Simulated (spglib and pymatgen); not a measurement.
Space group Immm (No. 71); a = 3.9240 Å, b = 8.2197 Å, c = 18.1585 Å, α = 90.00°, β = 90.00°, γ = 90.00°

| atom | site | symmetry | x | y | z |
|---|---|---|---|---|---|
| Ce | 4j | mm2 | 0.0000 | 0.5000 | 0.1638 |
| Ce | 4h | m2m | 0.0000 | 0.1993 | 0.5000 |
| C | 4j | mm2 | 0.0000 | 0.5000 | 0.0390 |
| Br | 8l | m.. | 0.0000 | 0.2777 | 0.3355 |
| Br | 2a | mmm | 0.0000 | 0.0000 | 0.0000 |

In the conventional cell, repeated periodically, the Ce atom at (0.0000, 0.5000, 0.1638) of the first cell is removed; no atom relaxes.

Give the symmetry of the changed crystal and its independent sites.

Orthorhombic, point group mm2 (order 4, from 8), Pearson symbol oP21. Geometry alone; nothing is said of energy. Sites in one of the equivalent settings:

Space group Pmm2 (No. 25); a = 3.9240 Å, b = 8.2197 Å, c = 18.1585 Å, α = β = γ = 90.00°

```tsv
atom	site	symmetry	x	y	z
Ce	1b	mm2	0.0000	0.5000	0.8362
Ce	1c	mm2	0.5000	0.0000	0.6638
Ce	2h	m..	0.5000	0.3007	0.0000
C	1c	mm2	0.5000	0.0000	0.5390
C	1b	mm2	0.0000	0.5000	0.9610
Br	2h	m..	0.5000	0.2223	0.8355
Br	2g	m..	0.0000	0.2777	0.6645
Br	1a	mm2	0.0000	0.0000	0.0000
Ce	1c	mm2	0.5000	0.0000	0.3362
Ce	2g	m..	0.0000	0.1993	0.5000
C	1b	mm2	0.0000	0.5000	0.0390
C	1c	mm2	0.5000	0.0000	0.4610
Br	2g	m..	0.0000	0.2777	0.3355
Br	2h	m..	0.5000	0.2223	0.1645
Br	1d	mm2	0.5000	0.5000	0.5000
```

The structure is the DFT-relaxed one (GGA, GGA+U or r2SCAN) of Materials Project entry mp-574262. Worked out with spglib and pymatgen to 0.01 Å.
